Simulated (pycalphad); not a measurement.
Source of the numbers: pycalphad with the COST 507 light-alloy database (1999); pressure 1 atm. The data set is of 1999 and partly superseded. Kinetics are ignored, which matters at the lower temperatures.

Mg-3.437Al-0.7362Li (wt.%): equilibrium cooling sequence

| T (K) | phases above | phases below |
|---|---|---|
| 900.4 | LIQUID | HCP_A3 + LIQUID |
| 852.2 | HCP_A3 + LIQUID | HCP_A3 |
| 545.8 | HCP_A3 | ALLI + HCP_A3 |

Changes were sought between steps of 25 K, so a narrower field can be missed.

Database names, with the compositions (at.%) that they take in these runs: ALLI: Al 50 Li 49 Mg 0. HCP_A3 is hcp.
